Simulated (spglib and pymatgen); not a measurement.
Space group P-62m (No. 189); a = 6.1764 Å, b = 6.1764 Å, c = 3.3812 Å, α = 90.00°, β = 90.00°, γ = 120.00°

```json
[
 {"atom": "Ti", "site": "3f", "symmetry": "m2m", "x": "0.0000", "y": "0.5893", "z": "0.0000"},
 {"atom": "Mn", "site": "3g", "symmetry": "m2m", "x": "0.7525", "y": "0.7525", "z": "0.5000"},
 {"atom": "P", "site": "2d", "symmetry": "-6..", "x": "0.3333", "y": "0.6667", "z": "0.5000"},
 {"atom": "P", "site": "1a", "symmetry": "-62m", "x": "0.0000", "y": "0.0000", "z": "0.0000"}
]
```

Question: Decompose the zone-centre vibrations into irreducible representations and say which are IR or Raman active.

Answer: Point group -6m2, 9 atoms in the primitive cell, 27 modes. Γ = 2A1' + 2A2' + 7E' + A1'' + 4A2'' + 2E''. Acoustic: E' + A2''. IR active: 6E' + 3A2''. Raman active: 2A1' + 6E' + 2E''. Silent: 2A2' + A1''. (Labels as in phonopy's character tables, standard setting.)

Coordinates from mp-1206854 of the Materials Project (computed, not measured). Analysis: spglib and pymatgen, 0.01 Å.
